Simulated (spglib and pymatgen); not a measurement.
## LaSi₂Rh₃: a form to analyse

The cell below is in an arbitrary setting: basis, origin, orientation and order of atoms are not standard.

```yaml
crystal:
  lattice:
    - [2.81005, 4.86716, 3.64530]
    - [8.43016, -4.86716, 3.64530]
    - [2.81005, -4.86716, -3.64530]
  atoms:
    - { symbol: La, position: [0.57972, 0.83417, 0.12062] }
    - { symbol: La, position: [0.07972, 0.33417, 0.12062] }
    - { symbol: Rh, position: [0.57972, 0.83417, 0.62062] }
    - { symbol: Rh, position: [0.82972, 0.08417, 0.12062] }
    - { symbol: Rh, position: [0.32972, 0.58417, 0.12062] }
    - { symbol: Rh, position: [0.57972, 0.33417, 0.12062] }
    - { symbol: Rh, position: [0.07972, 0.83417, 0.12062] }
    - { symbol: Rh, position: [0.07972, 0.33417, 0.62062] }
    - { symbol: Si, position: [0.24639, 0.50083, 0.45395] }
    - { symbol: Si, position: [0.91305, 0.16750, 0.78728] }
    - { symbol: Si, position: [0.74639, 0.00083, 0.45395] }
    - { symbol: Si, position: [0.41305, 0.66750, 0.78728] }
```

### Question
What is the symmetry of this crystal? Give space group, standard cell and sites.

### Answer
Hexagonal, point group 6/mmm, Pearson symbol hP6; the primitive cell holds 6 atoms. Sites, in one of the equivalent choices of origin:

Space group P6/mmm (No. 191); a = 5.620 Å, b = 5.620 Å, c = 3.645 Å, α = 90.00°, β = 90.00°, γ = 120.00°

```tsv
atom	site	symmetry	x	y	z
La	1a	6/mmm	0.0000	0.0000	0.0000
Si	2c	-6m2	0.3333	0.6667	0.0000
Rh	3g	mmm	0.5000	0.5000	0.5000
```

Coordinates from mp-29726 of the Materials Project (computed, not measured). (spglib and pymatgen; tolerance 0.01 Å.)
